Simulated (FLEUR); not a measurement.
# Anisotropy of 1 ML Cr on W(001), 3 substrate layers with FLEUR

Wanted: anisotropy for 1 ML Cr on W(001), 3 substrate layers, with the cost of each step.

Main program and level: FLEUR MaX-R8.1; PBE; all-electron FLAPW film, Dirac cores, scalar-relativistic bands.

## 1. The structure

The cell holds 4 atoms: 3 W and 1 Cr. Its edges and angles: a = 3.165 Å, b = 3.165 Å, c = 18.694 Å, α = 90.0°, β = 90.0°, γ = 90.0°. Vacuum lies along c.

Structure file:

```xyz
4
Lattice="3.1647 0.0000 0.0000 0.0000 3.1647 0.0000 0.0000 0.0000 18.6939" Properties=species:S:1:pos:R:3
W     0.0000    0.0000    7.0000
W     1.5823    1.5823    8.5824
W     0.0000    0.0000   10.1647
Cr    1.5823    1.5823   11.5280
```

It is built of layers of W (space group 229) and Cr (space group 229).

## 2. Self-consistent state

The force theorems are single passes in this state's potential, so it has to be converged first.

No symmetry is used, so that later steps may turn the spins freely; k and −k are joined. FLEUR takes the sheet as a true film: the images along c are dropped, heights are typed in bohr, and the vacuum on both sides is semi-infinite. inpgen writes inp.xml from crystal.txt; cutoffs, mixing, functional, smearing and local orbitals are then set in the file. The k list scf (kpts.xml, not shown) is a Γ-centred 10×10×1 mesh; where the ranks do not divide the number of points, some are split in two of half the weight.

Input file inp.xml:

```
<?xml version="1.0" encoding="UTF-8" standalone="no"?>
<fleurInput fleurInputVersion="0.39">
   <comment>
      CrW3
   </comment>
   <calculationSetup>
      <cutoffs Kmax="3.6" Gmax="10.8" GmaxXC="10.8" numbands="0"/>
      <scfLoop itmax="140" minDistance="0.00002" maxIterBroyd="15" imix="Anderson" alpha="0.03" precondParam="0.0" spinf="2.0" sdNocoIR="T"/>
      <coreElectrons ctail="F" frcor="F" kcrel="0" coretail_lmax="0"/>
      <xcFunctional name="pbe" relativisticCorrections="F"/>
      <magnetism jspins="2" l_noco="F" l_ss="F">
         <qss>0.0 0.0 0.0</qss>
         <mtNocoParams l_mperp="F" l_mtNocoPot="F" l_relaxSQA="F" mag_mixing_scheme="0" mix_RelaxWeightOffD="1.0" l_constrained="F" mix_constr="1.0"/>
         <sourceFreeMag l_sourceFree="F" l_scaleMag="F" mag_scale="1.0"/>
      </magnetism>
      <soc l_soc="F" theta="0.0" phi="0.0" spav="F"/>
      <expertModes spex="0" secvar="F"/>
      <geometryOptimization l_f="F" forcealpha="1.0" forcemix="BFGS" epsdisp="0.00001" epsforce="0.00001"/>
      <ldaU l_linMix="F" mixParam="0.05" spinf="1.0"/>
   </calculationSetup>
   <cell>
      <bzIntegration valenceElectrons="56.0" mode="hist" fermiSmearingEnergy="0.00183747">
         <kPointListSelection listName="scf"/>
         <xi:include xmlns:xi="http://www.w3.org/2001/XInclude" href="kpts.xml"> </xi:include>
      </bzIntegration>
      <xi:include xmlns:xi="http://www.w3.org/2001/XInclude" href="sym.xml"> </xi:include>
      <filmLattice scale="1.0" dVac="14.06" dTilda="16.56">
         <bravaisMatrixFilm>
            <row-1>    5.9803973692603734     0.0000000000000000</row-1>
            <row-2>    0.0000000000000000     5.9803973692603734</row-2>
         </bravaisMatrixFilm>
         <vacuumEnergyParameters vacuum="1" spinUp="-.25" spinDown="-.25"/>
         <vacuumEnergyParameters vacuum="2" spinUp="-.25" spinDown="-.25"/>
      </filmLattice>
   </cell>
   <atomSpecies>
      <species name="Tungsten (W)" element="W" atomicNumber="74">
         <mtSphere radius="2.35" gridPoints="777" logIncrement="0.017"/>
         <atomicCutoffs lmax="8" lnonsphr="6"/>
         <electronConfig flipSpins="F">
            <coreConfig>(1s1/2) (2s1/2) (2p1/2) (2p3/2) (3s1/2) (3p1/2) (3p3/2) (4s1/2) (3d3/2) (3d5/2) (4p1/2) (4p3/2) (4d3/2) (4d5/2) (4f5/2) (4f7/2)</coreConfig>
            <valenceConfig>(5s1/2) (5p1/2) (5p3/2) (6s1/2) (5d3/2) (5d5/2)</valenceConfig>
            <stateOccupation state="(5d3/2)" spinUp="0.800000" spinDown="0.800000"/>
            <stateOccupation state="(5d5/2)" spinUp="1.200000" spinDown="1.200000"/>
         </electronConfig>
         <energyParameters s="6" p="6" d="5" f="5"/>
         <lo type="SCLO" l="0" n="5" eDeriv="0"/>
         <lo type="SCLO" l="1" n="5" eDeriv="0"/>
      </species>
      <species name="Chromium (2.500" element="Cr" atomicNumber="24">
         <mtSphere radius="2.35" gridPoints="777" logIncrement="0.016"/>
         <atomicCutoffs lmax="8" lnonsphr="6"/>
         <electronConfig flipSpins="F">
            <coreConfig>(1s1/2) (2s1/2) (2p1/2) (2p3/2)</coreConfig>
            <valenceConfig>(3s1/2) (3p1/2) (3p3/2) (4s1/2) (3d3/2) (3d5/2)</valenceConfig>
            <stateOccupation state="(4s1/2)" spinUp="0.5" spinDown="0.5"/>
            <stateOccupation state="(3d3/2)" spinUp="1.0" spinDown="1.0"/>
            <stateOccupation state="(3d5/2)" spinUp="2.75" spinDown="0.25"/>
         </electronConfig>
         <energyParameters s="4" p="4" d="3" f="4"/>
         <lo type="SCLO" l="0" n="3" eDeriv="0"/>
         <lo type="SCLO" l="1" n="3" eDeriv="0"/>
      </species>
   </atomSpecies>
   <atomGroups>
      <atomGroup species="Tungsten (W)">
         <filmPos label="                   1">.0000000000 .0000000000 -4.2783482628</filmPos>
         <force calculate="T" relaxXYZ="TTT"/>
         <nocoParams  alpha="0.0" beta="0.0"/>
      </atomGroup>
      <atomGroup species="Tungsten (W)">
         <filmPos label="                   2">1.000/2.000 1.000/2.000 -1.2881198575</filmPos>
         <force calculate="T" relaxXYZ="TTT"/>
         <nocoParams  alpha="0.0" beta="0.0"/>
      </atomGroup>
      <atomGroup species="Tungsten (W)">
         <filmPos label="                   3">.0000000000 .0000000000 1.7020732216</filmPos>
         <force calculate="T" relaxXYZ="TTT"/>
         <nocoParams  alpha="0.0" beta="0.0"/>
      </atomGroup>
      <atomGroup species="Chromium (2.500">
         <filmPos label="                   4">1.000/2.000 1.000/2.000 4.2783482628</filmPos>
         <force calculate="T" relaxXYZ="TTT"/>
         <nocoParams  alpha="0.0" beta="0.0"/>
      </atomGroup>
   </atomGroups>
   <output dos="F" band="F" slice="F">
      <bandDOS minEnergy="-.5*Htr" maxEnergy="0.5*Htr" sigma="0.015" storeEVData="T"/>
      <plotting iplot="0" polar="F">
         <plot TwoD="T" vec1="  1.0  0.0  0.0" vec2="  0.0  1.0  0.0" vec3="  0.0  0.0  1.0" zero="  0.0  0.0 -0.5" file="plot"/>
      </plotting>
      <moessbauerParams electricFieldGradient="F" isomerShift="F" coreHyperfine="F" valenceHyperfine="F"/>
   </output>
</fleurInput>
```

Input file crystal.txt:

```
CrW3
&input film=T cartesian=F /
3.16469000000  0.00000000000  0.00000000000
0.00000000000  3.16469000000  0.00000000000
0.00000000000  0.00000000000  1.00000000000
1.8897261246
1.0 1.0 1.0

4
74 0.00000000000  0.00000000000  -4.27834826283
74 0.50000000000  0.50000000000  -1.28811985750
74 0.00000000000  0.00000000000  1.70207322155
24 0.50000000000  0.50000000000  4.27834826283 : 2.500

&kpt div1=10 div2=10 div3=1 gamma=T /
```

Started as:

```console
OMP_NUM_THREADS=1 inpgen -f crystal.txt -nosym -noco > inpgen.log  # inp.xml is then edited as shown
OMP_NUM_THREADS=1 mpirun -n 4 fleur_MPI > fleur.log
```

What it wrote:

```text
Welcome to FLEUR        (www.flapw.de)
      MaX-Release 8.1          (www.max-centre.eu)

 ========== k-point set info ==========
 Selected k-point list: scf
 k-point list type: mesh
 0 x 0 x 0
 Number of k points: 52

 ------------Calculation Setup---------------------------
 Number of MPI-tasks      :            4
 Number of PE/node        :            4
 Number of OMP-threads    :            1
 k-points in parallel     :            4
 pe's per k-point         :            1
 No of k-point loops      :           13
 Eigenvalue solver        :       lapack
 Number of basis functions:          503
 Approximate size of matrices (H+S) per k-point:         0.008 GB
 --------------------------------------------------------
 Iteration:     1   Distance:      43.93626676 me/bohr^3
 Iteration:     2   Distance:      18.71237395 me/bohr^3
 Iteration:     3   Distance:      26.60987957 me/bohr^3
 Iteration:     4   Distance:      12.52614606 me/bohr^3
 Iteration:     5   Distance:      16.49359447 me/bohr^3
 Iteration:     6   Distance:       8.92435542 me/bohr^3
 Iteration:     7   Distance:       5.85092156 me/bohr^3
 Iteration:     8   Distance:       5.83277907 me/bohr^3
 Iteration:     9   Distance:       3.27839407 me/bohr^3
 Iteration:    10   Distance:       5.43228058 me/bohr^3
[... 50 iterations left out ...]
 Iteration:    61   Distance:       0.00019198 me/bohr^3
 Iteration:    62   Distance:       0.00010661 me/bohr^3
 Iteration:    63   Distance:       0.00010723 me/bohr^3
 Iteration:    64   Distance:       0.00009526 me/bohr^3
 Iteration:    65   Distance:       0.00007508 me/bohr^3
 Iteration:    66   Distance:       0.00005584 me/bohr^3
 Iteration:    67   Distance:       0.00004224 me/bohr^3
 Iteration:    68   Distance:       0.00004381 me/bohr^3
 Iteration:    69   Distance:       0.00002856 me/bohr^3
 Iteration:    70   Distance:       0.00001140 me/bohr^3

 ********************************************************************
 Run finished successfully
 Stop message:
   all done
 ********************************************************************

--- out.xml (last complete iteration) ---
<iteration numberForCurrentRun="   70" overallNumber="   70">
         [... left out ...]
         <bandgap value="0.0000000000" units="eV"/>
         <sumValenceSingleParticleEnergies value="-66.3057972985" units="Htr"/>
         <FermiEnergy value="-0.1426686917" units="Htr"/>
         <valenceDensity>
            <mtCharges spin="1">
               <mtCharge atomType="1" total="5.5476028" s="1.1484843" p="3.0116474" d="1.3758400" f="0.0097999"/>
               <mtCharge atomType="2" total="5.8115415" s="1.1650325" p="3.0685922" d="1.5573867" f="0.0173211"/>
               <mtCharge atomType="3" total="5.5339871" s="1.1572647" p="3.0623247" d="1.2911841" f="0.0194217"/>
               <mtCharge atomType="4" total="7.5123557" s="1.1722453" p="3.1059256" d="3.2241453" f="0.0079583"/>
            </mtCharges>
            <mtCharges spin="2">
               <mtCharge atomType="1" total="5.8045208" s="1.1596797" p="3.0147673" d="1.6187680" f="0.0095925"/>
               <mtCharge atomType="2" total="5.6942261" s="1.1613346" p="3.0791605" d="1.4303311" f="0.0196499"/>
               <mtCharge atomType="3" total="5.9426910" s="1.1698159" p="3.0731611" d="1.6834386" f="0.0138803"/>
               <mtCharge atomType="4" total="5.0882250" s="1.1473941" p="3.1090605" d="0.8197465" f="0.0096276"/>
            </mtCharges>
            <spinDependentCharge spin="1" total="28.9159448" interstitial="4.3354522" mtSpheres="24.4054871" vacuum1="0.0873870" vacuum2="0.0876184"/>
            <spinDependentCharge spin="2" total="27.0840554" interstitial="4.4013135" mtSpheres="22.5296629" vacuum1="0.0344389" vacuum2="0.1186401"/>
            <totalCharge value="56.0000002313"/>
         </valenceDensity>
         [... left out ...]
         <allElectronCharges>
            <spinDependentCharge spin="1" total="123.9159448" interstitial="4.3524381" mtSpheres="119.3885012" vacuum1="0.0873870" vacuum2="0.0876184"/>
            <spinDependentCharge spin="2" total="122.0840555" interstitial="4.4185215" mtSpheres="117.5124550" vacuum1="0.0344389" vacuum2="0.1186401"/>
            <totalCharge value="246.0000002665"/>
         </allElectronCharges>
         <magneticMomentsInMTSpheres units="muBohr">
            <globalMagMoment atomType="1" vec="0.00000   0.00000  -0.25683"/>
            <localMagMoment atomType="1" vec="0.00000   0.00000  -0.25683"/>
            <globalMagMoment atomType="2" vec="0.00000   0.00000   0.11729"/>
            <localMagMoment atomType="2" vec="0.00000   0.00000   0.11729"/>
            <globalMagMoment atomType="3" vec="0.00000   0.00000  -0.40854"/>
            <localMagMoment atomType="3" vec="0.00000   0.00000  -0.40854"/>
            <globalMagMoment atomType="4" vec="0.00000   0.00000   2.42413"/>
            <localMagMoment atomType="4" vec="0.00000   0.00000   2.42413"/>
         </magneticMomentsInMTSpheres>
         <moessbauerParams unitsHFF="kG" unitsIS="e/bohr^3" unitsEFG="Htr/bohr^2">
         </moessbauerParams>
         <totalEnergy value="   -49549.1418452948" units="Htr">
            <sumOfEigenvalues value="   -30434.0834962924">
               <coreElectrons value="-30367.7776989939"/>
               <valenceElectrons value="-66.3057972985"/>
            </sumOfEigenvalues>
            <densityCoulombPotentialIntegral value="-84805.9323616046"/>
            <densityEffectivePotentialIntegral value="-86146.2744610810"/>
            <chargeDenXCDenIntegral value="-1024.8713475842"/>
            <FockExchangeEnergyValence value="0.0000000000"/>
            <FockExchangeEnergyCore value="0.0000000000"/>
            <atomTypeDependentContributions atomType="1">
               <electronNucleiInteractionDifferentMTs value="20161.8396633358"/>
               <MadelungTerm value="-31.1519218512"/>
            </atomTypeDependentContributions>
            <atomTypeDependentContributions atomType="2">
               <electronNucleiInteractionDifferentMTs value="20164.7653788674"/>
               <MadelungTerm value="-28.5626586583"/>
            </atomTypeDependentContributions>
            <atomTypeDependentContributions atomType="3">
               <electronNucleiInteractionDifferentMTs value="20164.2279723163"/>
               <MadelungTerm value="-29.0077372720"/>
            </atomTypeDependentContributions>
            <atomTypeDependentContributions atomType="4">
               <electronNucleiInteractionDifferentMTs value="1249.1249160881"/>
               <MadelungTerm value="-4.8150333078"/>
            </atomTypeDependentContributions>
            <tkbTimesEntropy value="0.0015741477"/>
            <freeEnergy value="-49549.1434194425"/>
            <extrapolationTo0K value="-49549.1426323686"/>
         </totalEnergy>
         <densityConvergence units="me/bohr^3">
            <chargeDensity spin="1" distance="0.0000053318"/>
            <chargeDensity spin="2" distance="0.0000093570"/>
            <overallChargeDensity distance="0.0000101003"/>
            <spinDensity distance="0.0000113995"/>
         </densityConvergence>
      </iteration>
```

Run time: 8.4 min. Hardware: 4 MPI ranks of Arm Neoverse V1, shared host; peak memory 1.1 GiB.

Spin moment in the muffin-tin sphere by atom:

| atom | spin moment in the muffin-tin sphere (μB) |
| --- | --- |
| W1 | -0.26 |
| W2 | 0.12 |
| W3 | -0.41 |
| Cr4 | 2.42 |

This step gave:

```yaml
free_energy: -1348300.8797 eV
program_s_band_gap_on_this_mesh_in_a_metal_only_a_level_spacing: 0 eV
magnetization: 1.832 μB
final_state: ferromagnetic, with opposed induced moments
```

After 70 cycles the largest moment stands at 2.42 μB.

## 3. Energy against the direction of the moments, rung 1

Anisotropy is a small difference, so it is taken from sums over occupied states at a frozen potential, where most errors cancel.

One pass with spin–orbit coupling for each direction, from the saved density. The k list mae (kpts.xml, not shown) is a Γ-centred 16×16×1 mesh.

Edit inp.xml of step 2 so:

```diff
@@ -6,4 +6,4 @@
    <calculationSetup>
-      <cutoffs Kmax="3.6" Gmax="10.8" GmaxXC="10.8" numbands="0"/>
-      <scfLoop itmax="140" minDistance="0.00002" maxIterBroyd="15" imix="Anderson" alpha="0.03" precondParam="0.0" spinf="2.0" sdNocoIR="T"/>
+      <cutoffs Kmax="3.6" Gmax="10.8" GmaxXC="10.8" numbands="136"/>
+      <scfLoop itmax="1" minDistance="0.00002" maxIterBroyd="15" imix="Anderson" alpha="0.03" precondParam="0.0" spinf="2.0" sdNocoIR="T"/>
       <coreElectrons ctail="F" frcor="F" kcrel="0" coretail_lmax="0"/>
@@ -15,3 +15,3 @@
       </magnetism>
-      <soc l_soc="F" theta="0.0" phi="0.0" spav="F"/>
+      <soc l_soc="T" theta="0.0" phi="0.0" spav="F"/>
       <expertModes spex="0" secvar="F"/>
@@ -22,3 +22,3 @@
       <bzIntegration valenceElectrons="56.0" mode="hist" fermiSmearingEnergy="0.00183747">
-         <kPointListSelection listName="scf"/>
+         <kPointListSelection listName="mae"/>
          <xi:include xmlns:xi="http://www.w3.org/2001/XInclude" href="kpts.xml"> </xi:include>
@@ -93,2 +93,5 @@
    </output>
+   <forceTheorem>
+      <MAE theta="0.0 1.5707963 1.5707963 0.7853982" phi="0.0 0.0 1.5707963 0.0"/>
+   </forceTheorem>
 </fleurInput>
```

Started as:

```console
OMP_NUM_THREADS=1 mpirun -n 4 fleur_MPI -warn_only > fleur.log
```

What it wrote:

```text
[banner, memory and clock lines left out]
Welcome to FLEUR        (www.flapw.de)
      MaX-Release 8.1          (www.max-centre.eu)

 ========== k-point set info ==========
 Selected k-point list: mae
 k-point list type: mesh
 0 x 0 x 0
 Number of k points: 256

 [... set-up left out ...]
 ********************************************************************
 Run finished successfully
 Stop message:
   Forcetheorem MAE
 ********************************************************************

--- out.xml (force theorem) ---
<Forcetheorem_MAE Angles="4" units="Htr">
            <Angle theta="0.0000000" phi="0.0000000" ev-sum="-66.393798701"/>
            <Angle theta="1.5707963" phi="0.0000000" ev-sum="-66.393706787"/>
            <Angle theta="1.5707963" phi="1.5707963" ev-sum="-66.393706787"/>
            <Angle theta="0.7853982" phi="0.0000000" ev-sum="-66.393742685"/>
         </Forcetheorem_MAE>
```

Run time: 3 min. Hardware: 4 MPI ranks; peak memory 1.6 GiB; 12 min of CPU time.

Anisotropy energies, by row:

| axis | x | y | z | band energy less the first axis' (meV a cell) |
| --- | --- | --- | --- | --- |
| z | 0 | 0 | 1 | 0 |
| x | 1 | 0 | 0 | 2.501 |
| y | 0 | 1 | 0 | 2.501 |
| 45 degrees from z toward x | 0.7071 | 0 | 0.7071 | 1.524 |

Shape anisotropy is not in these numbers.

## 4. Energy against the direction of the moments, rung 2

A second rung shows how far the first can be trusted.

The k list mae (kpts.xml, not shown) is a Γ-centred 27×27×1 mesh.

inp.xml is that of step 3.

What it wrote:

```text
[banner, memory and clock lines left out]
Welcome to FLEUR        (www.flapw.de)
      MaX-Release 8.1          (www.max-centre.eu)

 ========== k-point set info ==========
 Selected k-point list: mae
 k-point list type: mesh
 0 x 0 x 0
 Number of k points: 732

 [... set-up left out ...]
 ********************************************************************
 Run finished successfully
 Stop message:
   Forcetheorem MAE
 ********************************************************************

--- out.xml (force theorem) ---
<Forcetheorem_MAE Angles="4" units="Htr">
            <Angle theta="0.0000000" phi="0.0000000" ev-sum="-66.393769061"/>
            <Angle theta="1.5707963" phi="0.0000000" ev-sum="-66.393678640"/>
            <Angle theta="1.5707963" phi="1.5707963" ev-sum="-66.393678640"/>
            <Angle theta="0.7853982" phi="0.0000000" ev-sum="-66.393716227"/>
         </Forcetheorem_MAE>
```

Elapsed: 8.8 min, on 4 MPI ranks; peak memory 3.6 GiB.

Anisotropy energies, by row:

| axis | x | y | z | band energy less the first axis' (meV a cell) |
| --- | --- | --- | --- | --- |
| z | 0 | 0 | 1 | 0 |
| x | 1 | 0 | 0 | 2.46 |
| y | 0 | 1 | 0 | 2.46 |
| 45 degrees from z toward x | 0.7071 | 0 | 0.7071 | 1.438 |

[end of part 1 of 2]

[Logs and program files are shortened in this print: banners, set-up blocks, solver, clock and traceback lines can be left out without a mark of their own.]

[Logs are printed without paths, hosts, clocks, repeated set-up lines and the standing remarks that a program may print on its own settings, such as how far it seeks lower states.]

[Hosts, paths, dates, database ids (printed as entryN), source tags and the programs' standing remarks are cut or masked in the printed files.]

[Where a cell is said to come from a database of computed structures, the database is the Materials Project.]
